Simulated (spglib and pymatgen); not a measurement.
Space group P2/c (No. 13); a = 9.7624 Å, b = 5.1559 Å, c = 8.2460 Å, α = γ = 90.00°, β = 92.40°

| atom | site | symmetry | x | y | z |
|---|---|---|---|---|---|
| Cs | 2f | 2 | 0.5000 | 0.0150 | 0.2500 |
| Gd | 2e | 2 | 0.0000 | 0.0030 | 0.7500 |
| Mo | 4g | 1 | 0.1927 | 0.4774 | 0.0127 |
| O | 4g | 1 | 0.0655 | 0.7482 | 0.0083 |
| O | 4g | 1 | 0.1897 | 0.2483 | 0.8463 |
| O | 4g | 1 | 0.3574 | 0.6141 | 0.0251 |
| O | 4g | 1 | 0.1788 | 0.2775 | 0.1919 |

Problem. Decompose the zone-centre vibrations into irreducible representations and say which are IR or Raman active.

Solution. Point group 2/m, 24 atoms in the primitive cell, 72 modes. Γ = 17Ag + 19Bg + 17Au + 19Bu. Acoustic: Au + 2Bu. IR active: 16Au + 17Bu. Raman active: 17Ag + 19Bg. Silent: none. (Labels as in phonopy's character tables, standard setting.)

Problem. Can this crystal be polar, piezoelectric or chiral, and how many independent tensor components has it?

Solution. Point group: 2/m
Centre of inversion: yes
Chiral (Sohncke) group: no
Spontaneous polarisation: forbidden
Dielectric tensor: 4 independent; non-zero ε11, ε22, ε33, ε13
Piezoelectric tensor: all zero
Elastic tensor: 13 independent; non-zero C11, C12, C13, C15, C22, C23, C25, C33, C35, C44, C46, C55, C66

(Cartesian frame: b along y, a along x; Voigt indices.)

Coordinates from mp-1191993 of the Materials Project (computed, not measured). (spglib and pymatgen; tolerance 0.01 Å.)
